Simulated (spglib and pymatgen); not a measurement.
Film: Cs2YAgF6, Fm-3m (No. 225), a = b = c = 9.4101 Å, α = β = γ = 90.00°.

Substrate: MgO, Fm-3m (No. 225), a = b = c = 4.1940 Å, α = β = γ = 90.00°; face (110).

Find a small coincidence cell for low-index faces of Cs2YAgF6 on MgO (110), and its misfit.

One answer among several that fit: lattice matching after Zur and McGill, cells up to 250 Å², about 3 % in length and 1 % in angle, strain as put on the film; geometry alone, chemistry at the interface ignored.

```tsv
film face	film meshes	substrate meshes	area (Å²)	side 1 (Å)	side 2 (Å)	angle (°)	strain 1 (%)	strain 2 (%)
(001)	none	–	–	–	–	–	–	–
(110)	3	16	199.0	11.86	16.78	90.0	+2.9	+2.9
(111)	5	16	199.0	11.86	17.79	70.5	+2.9	+1.1
(211)	none	–	–	–	–	–	–	–
```

MgO: The structure is the DFT-relaxed one (GGA, GGA+U or r2SCAN) of Materials Project entry mp-1265.

Structure: Materials Project mp-1110987, relaxed with DFT. Worked out with spglib and pymatgen to 0.01 Å.
